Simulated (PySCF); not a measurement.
Gas-phase reaction: 2 NH₃ + 4 AlHCl₂ ⇌ 2 AlCl₂NH₂ + Al₂H₆ + 2 Cl₂

Method: PySCF energies plus ideal-gas RRHO corrections (1 bar). † marks an energy on the PBE0/def2-TZVP geometry and frequencies; other levels use their own. MP2 and CCSD(T) freeze the core. 6-31G* has spherical d functions here. All species are closed-shell singlets. B3LYP is the form with VWN-RPA correlation. AlHCl₂, AlCl₂NH₂, Al₂H₆: computed as isolated molecules; such fragments, hydroxides, amides, oligomers or adducts are transient or little studied in the gas. MP2 isn't extrapolated to the basis-set limit; its ΔH°(298 K) is 733.9 kJ in def2-SVP and 695.4 kJ in def2-TZVPP. CCSD(T) isn't extrapolated to the basis-set limit; its ΔH°(298 K) is 700.0 kJ in def2-SVP and 663.7 kJ in def2-TZVPP. The harmonic model lacks anharmonicity and excited electronic states, which grow with temperature; levels with a mode under 35 cm⁻¹ are left out.

| level | ΔE electronic, kJ | ΔH°(298 K), kJ | ΔS°(298 K), J/K | ΔG°(800 K), kJ |
|---|---|---|---|---|
| B3LYP/6-31G* | 684 | 667 | -171 | 798 |
| B3LYP/def2-TZVP† | 665 | 650 | -173 | 782 |
| CCSD(T)/def2-SVP† | 716 | 700 | -173 | 833 |
| CCSD(T)/def2-TZVPP† | 679 | 664 | -173 | 796 |
| M06-2X/def2-TZVP† | 663 | 647 | -173 | 780 |
| MP2/def2-TZVPP† | 711 | 695 | -173 | 828 |
| PBE/def2-TZVP† | 634 | 618 | -173 | 751 |
| PBE0/def2-TZVP | 662 | 646 | -173 | 779 |
| r2SCAN/def2-TZVP† | 668 | 653 | -173 | 785 |
| LDA/def2-TZVP† | 597 | 581 | -173 | 714 |
| ωB97X-V/def2-TZVP† | 665 | 649 | -173 | 782 |
ΔH° is lowest at LDA/def2-TZVP† and highest at CCSD(T)/def2-SVP†. No reference value is set beside these.
